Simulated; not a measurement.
Molecule: sum formula GeHCl2, net charge 1, singlet state. 
Structure (B3LYP-D3(BJ)/def2-TZVP minimum search):
```xyz
4

Cl    -0.5422    -1.7662     0.0133
Ge     0.5164     0.0011    -0.0007
Cl    -0.5499     1.7638    -0.0118
H      2.0402     0.0044    -0.0028
```
Charge +1, spin multiplicity 1.

Question: Give the harmonic wavenumbers at B3LYP-D3(BJ)/def2-TZVP (finite differences of forces, unscaled).

Answer: 153, 448, 472, 529, 674, 2196 cm⁻¹. Zero-point energy 6.4 kcal/mol.

Question: From these and the geometry, give the ideal-gas thermochemistry at 298.15 K and 1 atm (rigid rotor, harmonic oscillator).

Answer: Point group C2v, rotational symmetry number 2. Rotational constants 11.31, 2.288, 1.903 GHz. S(trans) 40.82, S(rot) 24.90, S(vib) 5.10, S(elec, spin only) 0.00, S 70.8 cal/(mol K). H(298) - H(0) 3.30 kcal/mol; G - E(el) -11.4 kcal/mol.
